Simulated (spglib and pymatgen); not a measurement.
A powder of Rb₂Zr₃OF₁₂ is trigonal.

Simulated powder pattern, Cu Kα, λ = 1.54184 Å (kinematic, ideal powder, no thermal factors, no anomalous dispersion; the 18 strongest lines at most, above 1 %, up to 2θ = 90°):

| 2θ (°) | I/Imax (%) |
|---|---|
| 8.73 | 47 |
| 24.29 | 42 |
| 24.32 | 44 |
| 26.34 | 100 |
| 26.39 | 24 |
| 26.84 | 69 |
| 26.88 | 50 |
| 28.75 | 53 |
| 40.74 | 22 |
| 42.12 | 27 |
| 42.43 | 29 |
| 43.71 | 52 |
| 44.73 | 23 |
| 46.19 | 66 |
| 49.82 | 19 |
| 53.98 | 23 |
| 55.39 | 20 |
| 66.25 | 18 |

Question: What lattice and cell parameters give these lines?

Answer: Centring R, a = b = 7.8619 Å, c = 30.3901 Å, α = β = 90.00°, γ = 120.00°. Lines: 8.73° (0003), 24.29° (1 1 -2 3), 24.32° (1 0 -1 7), 26.34° (0 2 -2 1), 26.39° (0009), 26.84° (2 0 -2 2), 26.88° (0 1 -1 8), 28.75° (1 1 -2 6), 40.74° (0 3 -3 3)+(3 0 -3 3), 42.12° (2 0 -2 11), 42.43° (1 2 -3 8), 43.71° (3 0 -3 6)+(0 3 -3 6), 44.73° (0 0 0 15), 46.19° (2 2 -4 0), 49.82° (2 0 -2 14), 53.98° (2 2 -4 9), 55.39° (0 2 -2 16), 66.25° (2 2 -4 15). The structure behind the pattern has space group R-3m, hexagonal axes (No. 166); the lines alone need not fix it.

Coordinates from mp-17085 of the Materials Project (computed, not measured). (spglib and pymatgen; tolerance 0.01 Å.)
